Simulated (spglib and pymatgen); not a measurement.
Space group I4/mcm (No. 140); a = 8.0487 Å, b = 8.0487 Å, c = 14.4591 Å, α = 90.00°, β = 90.00°, γ = 90.00°

```
atom  site  symmetry       x       y       z
----  ----  --------  ------  ------  ------
Dy      4c     4/m..  0.0000  0.0000  0.0000
Dy     16l       ..m  0.1617  0.3383  0.1510
Tl      4a       422  0.0000  0.0000  0.2500
Tl      8h      m.2m  0.3657  0.1343  0.0000
```

Question: Generate every atomic position in the conventional cell.

Answer: 32 atoms, in fractional coordinates:

| atom | x | y | z |
|---|---|---|---|
| Dy | 0.0000 | 0.0000 | 0.0000 |
| Dy | 0.0000 | 0.0000 | 0.5000 |
| Dy | 0.5000 | 0.5000 | 0.0000 |
| Dy | 0.5000 | 0.5000 | 0.5000 |
| Dy | 0.1617 | 0.3383 | 0.1510 |
| Dy | 0.1617 | 0.3383 | 0.8490 |
| Dy | 0.1617 | 0.6617 | 0.3490 |
| Dy | 0.1617 | 0.6617 | 0.6510 |
| Dy | 0.3383 | 0.1617 | 0.3490 |
| Dy | 0.3383 | 0.1617 | 0.6510 |
| Dy | 0.3383 | 0.8383 | 0.1510 |
| Dy | 0.3383 | 0.8383 | 0.8490 |
| Dy | 0.6617 | 0.1617 | 0.1510 |
| Dy | 0.6617 | 0.1617 | 0.8490 |
| Dy | 0.6617 | 0.8383 | 0.3490 |
| Dy | 0.6617 | 0.8383 | 0.6510 |
| Dy | 0.8383 | 0.3383 | 0.3490 |
| Dy | 0.8383 | 0.3383 | 0.6510 |
| Dy | 0.8383 | 0.6617 | 0.1510 |
| Dy | 0.8383 | 0.6617 | 0.8490 |
| Tl | 0.0000 | 0.0000 | 0.2500 |
| Tl | 0.0000 | 0.0000 | 0.7500 |
| Tl | 0.5000 | 0.5000 | 0.2500 |
| Tl | 0.5000 | 0.5000 | 0.7500 |
| Tl | 0.1343 | 0.3657 | 0.5000 |
| Tl | 0.1343 | 0.6343 | 0.0000 |
| Tl | 0.3657 | 0.1343 | 0.0000 |
| Tl | 0.3657 | 0.8657 | 0.5000 |
| Tl | 0.6343 | 0.1343 | 0.5000 |
| Tl | 0.6343 | 0.8657 | 0.0000 |
| Tl | 0.8657 | 0.3657 | 0.0000 |
| Tl | 0.8657 | 0.6343 | 0.5000 |

The structure is the DFT-relaxed one (GGA, GGA+U or r2SCAN) of Materials Project entry mp-1189395. Worked out with spglib and pymatgen to 0.01 Å.
